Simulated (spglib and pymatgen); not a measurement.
Na$_{2}$Mg(SO$_{6}$)$_{2}$ in P2₁/c

```cif
data_Mg2Na4O24S4
_chemical_formula_sum 'Na4 Mg2 S4 O24'
_space_group_name_H-M_alt 'P21/c'
_space_group_IT_number 14
_space_group_name_Hall '-P 2ybc'
_cell_length_a 5.17772
_cell_length_b 8.64399
_cell_length_c 11.43829
_cell_angle_alpha 90.000
_cell_angle_beta 97.030
_cell_angle_gamma 90.000
loop_
_atom_site_label
_atom_site_type_symbol
_atom_site_symmetry_multiplicity
_atom_site_Wyckoff_symbol
_atom_site_fract_x
_atom_site_fract_y
_atom_site_fract_z
_atom_site_occupancy
Na1 Na 4 e 0.11550 0.93400 0.36090 1
Mg1 Mg 2 a 0.00000 0.00000 0.00000 1
S1 S 4 e 0.63180 0.20940 0.36260 1
O1 O 4 e 0.67770 0.21360 0.23440 1
O2 O 4 e 0.29810 0.86170 0.08180 1
O3 O 4 e 0.22270 0.58350 0.07340 1
O4 O 4 e 0.34640 0.18320 0.35510 1
O5 O 4 e 0.09130 0.50190 0.33030 1
O6 O 4 e 0.10790 0.19810 0.09770 1
```

Question: Do the factor-group analysis of the Γ-point phonons.

Answer: Point group 2/m, 34 atoms in the primitive cell, 102 modes. Γ = 24Ag + 24Bg + 27Au + 27Bu. Acoustic: Au + 2Bu. IR active: 26Au + 25Bu. Raman active: 24Ag + 24Bg. Silent: none. (Labels as in phonopy's character tables, standard setting.)

Question: Can this crystal be polar, piezoelectric or chiral, and how many independent tensor components has it?

Answer: 
- Point group = 2/m
- Centre of inversion = yes
- Chiral (Sohncke) group = no
- Spontaneous polarisation = forbidden
- Dielectric tensor = 4 independent; non-zero ε11, ε22, ε33, ε13
- Piezoelectric tensor = all zero
- Elastic tensor = 13 independent; non-zero C11, C12, C13, C15, C22, C23, C25, C33, C35, C44, C46, C55, C66

(Cartesian frame: b along y, a along x; Voigt indices.)

Coordinates from mp-1201755 of the Materials Project (computed, not measured). (spglib and pymatgen; tolerance 0.01 Å.)
